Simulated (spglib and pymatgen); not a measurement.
## K3(NiO2)2 in Cmcm

```cif
data_K12Ni8O16
_chemical_formula_sum 'K12 Ni8 O16'
_space_group_name_H-M_alt 'Cmcm'
_space_group_IT_number 63
_space_group_name_Hall '-C 2c 2'
_cell_length_a 6.12417
_cell_length_b 9.12940
_cell_length_c 10.70782
_cell_angle_alpha 90.000
_cell_angle_beta 90.000
_cell_angle_gamma 90.000
loop_
_atom_site_label
_atom_site_type_symbol
_atom_site_symmetry_multiplicity
_atom_site_Wyckoff_symbol
_atom_site_fract_x
_atom_site_fract_y
_atom_site_fract_z
_atom_site_occupancy
K1 K 4 c 0.00000 0.20226 0.25000 1
K2 K 8 f 0.00000 0.14992 0.57251 1
Ni1 Ni 4 c 0.00000 0.56589 0.25000 1
Ni2 Ni 4 b 0.00000 0.50000 0.00000 1
O1 O 16 h 0.29823 0.06629 0.11557 1
```

### Question
Do the factor-group analysis of the Γ-point phonons.

### Answer
Point group mmm, 18 atoms in the primitive cell, 54 modes. Γ = 7Ag + 6B1g + 4B2g + 7B3g + 5Au + 9B1u + 9B2u + 7B3u. Acoustic: B1u + B2u + B3u. IR active: 8B1u + 8B2u + 6B3u. Raman active: 7Ag + 6B1g + 4B2g + 7B3g. Silent: 5Au. (Labels as in phonopy's character tables, standard setting.)

### Question
Can this crystal be polar, piezoelectric or chiral, and how many independent tensor components has it?

### Answer
- Point group: mmm
- Centre of inversion: yes
- Chiral (Sohncke) group: no
- Spontaneous polarisation: forbidden
- Dielectric tensor: 3 independent; non-zero ε11, ε22, ε33
- Piezoelectric tensor: all zero
- Elastic tensor: 9 independent; non-zero C11, C12, C13, C22, C23, C33, C44, C55, C66

(Cartesian frame: a along x, b in the xy plane; Voigt indices.)

Coordinates from mp-27565 of the Materials Project (computed, not measured). (spglib and pymatgen; tolerance 0.01 Å.)
